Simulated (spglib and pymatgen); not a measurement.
## LaAl2: one structure

A powder of LaAl₂ is cubic.

Simulated powder pattern, Fe Kα, λ = 1.93735 Å (kinematic, ideal powder, no thermal factors, no anomalous dispersion; the 18 strongest lines at most, above 1 %, up to 2θ = 90°):

| 2θ (°) | I/Imax (%) |
|---|---|
| 23.82 | 55 |
| 39.39 | 96 |
| 46.56 | 100 |
| 48.76 | 5.8 |
| 56.93 | 6.0 |
| 62.59 | 13 |
| 71.43 | 35 |
| 76.51 | 33 |
| 84.77 | 23 |
| 89.66 | 11 |

Task: What lattice and cell parameters give these lines?

Result: With 1/d² = (h² + k² + l²)/a², the values of sin²θ stand in the ratios 3 : 8 : 11 : 12 : 16 : 19 : 24 : 27 : 32 : 35. Centring F, a = b = c = 8.1289 Å, α = β = γ = 90.00°. Lines: 23.82° (111), 39.39° (220), 46.56° (311), 48.76° (222), 56.93° (400), 62.59° (331), 71.43° (422), 76.51° (511)+(333), 84.77° (440), 89.66° (531). The structure behind the pattern has space group Fd-3m, origin choice 1 (No. 227); the lines alone need not fix it.

The structure is the DFT-relaxed one (GGA, GGA+U or r2SCAN) of Materials Project entry mp-2694. Worked out with spglib and pymatgen to 0.01 Å.
